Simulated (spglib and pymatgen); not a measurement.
```cif
data_P8Tc24
_chemical_formula_sum 'Tc24 P8'
_space_group_name_H-M_alt 'I-4'
_space_group_IT_number 82
_space_group_name_Hall 'I -4'
_cell_length_a 9.48210
_cell_length_b 9.48210
_cell_length_c 4.83211
_cell_angle_alpha 90.000
_cell_angle_beta 90.000
_cell_angle_gamma 90.000
loop_
_atom_site_label
_atom_site_type_symbol
_atom_site_symmetry_multiplicity
_atom_site_Wyckoff_symbol
_atom_site_fract_x
_atom_site_fract_y
_atom_site_fract_z
_atom_site_occupancy
Tc1 Tc 8 g 0.49769 0.15142 0.00445 1
Tc2 Tc 8 g 0.29339 0.29836 0.29581 1
Tc3 Tc 8 g 0.09807 0.09913 0.30777 1
P1 P 8 g 0.70883 0.00270 0.00031 1
```

Problem. Compute the powder pattern for neutron radiation (λ = 1.5401 Å).

Solution. Simulated powder pattern, neutron, λ = 1.5401 Å (kinematic, ideal powder, no thermal factors, coherent scattering alone; the 30 strongest lines at most, above 1 %, up to 2θ = 90°):

```csv
2θ (°),d (Å),I/Imax (%),hkl
38.95,2.310,72,(231)+(321)
39.61,2.273,56,(112)
40.31,2.235,54,(330)
41.92,2.153,16,(202)
42.59,2.120,35,(240)+(420)
43.53,2.077,100,(411)+(141)
46.27,1.960,60,(222)
48.32,1.881,17,(132)+(312)
48.92,1.860,29,(510)+(150)
54.14,1.692,12,(402)
55.48,1.654,11,(521)+(251)
55.99,1.641,21,(332)
62.54,1.484,33,(611)+(161)
67.99,1.377,15,(442)
68.20,1.374,26,(323)+(233)
69.17,1.357,12,(631)+(361)
69.61,1.349,12,(352)+(532)
70.09,1.341,17,(550)+(170)
71.22,1.323,30,(602)
71.42,1.319,10,(413)+(143)
75.52,1.258,34,(271)+(721)
76.41,1.245,18,(370)+(730)
77.70,1.228,49,(503)+(433)
79.20,1.208,11,(004)
80.74,1.189,15,(114)
81.69,1.177,17,(651)+(561)
82.11,1.172,44,(552)+(712)
84.73,1.143,24,(471)+(741)
85.31,1.136,14,(224)
86.86,1.120,20,(163)+(613)
```

The structure is the DFT-relaxed one (GGA, GGA+U or r2SCAN) of Materials Project entry mp-17449. (spglib and pymatgen; tolerance 0.01 Å.)
